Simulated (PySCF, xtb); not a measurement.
C₂HF₄, SMILES F[C](F)C(F)F (connectivity only; charge and spin as stated), charge +1, multiplicity 1.

The structure is a stationary point at r2SCAN-D4/def2-SVP. The spin state was assumed, not searched. The isomer is the one that the SMILES or the coordinates give; other isomers of the formula were not compared. The values are those of a single conformer.

The numbers are results of IEF-PCM-B3LYP/def2-SVP (PySCF), not measurements.

The values are the electrostatic part of the solvation free energy, E(continuum) − E(gas) at the gas-phase geometry, in a cavity of scaled van der Waals radii (PySCF's table); cavitation and dispersion terms are not included. In vacuum the orbital gap is 5.55 eV.

Computed values in water (ε = 78.36), chloroform (ε = 4.71), cyclohexanone (ε = 15.62):
```json
[
 {"solvent": "water", "ε": "78.36", "ΔG(elec) (kcal/mol)": "-70.1", "gap (eV)": "5.97"},
 {"solvent": "chloroform", "ε": "4.71", "ΔG(elec) (kcal/mol)": "-55.0", "gap (eV)": "5.85"},
 {"solvent": "cyclohexanone", "ε": "15.62", "ΔG(elec) (kcal/mol)": "-66.1", "gap (eV)": "5.94"}
]
```

For comparison, GFN2-xTB/ALPB(water) (xtb, at the GFN2-xTB geometry, all terms of that model) gives -67.3 kcal/mol.
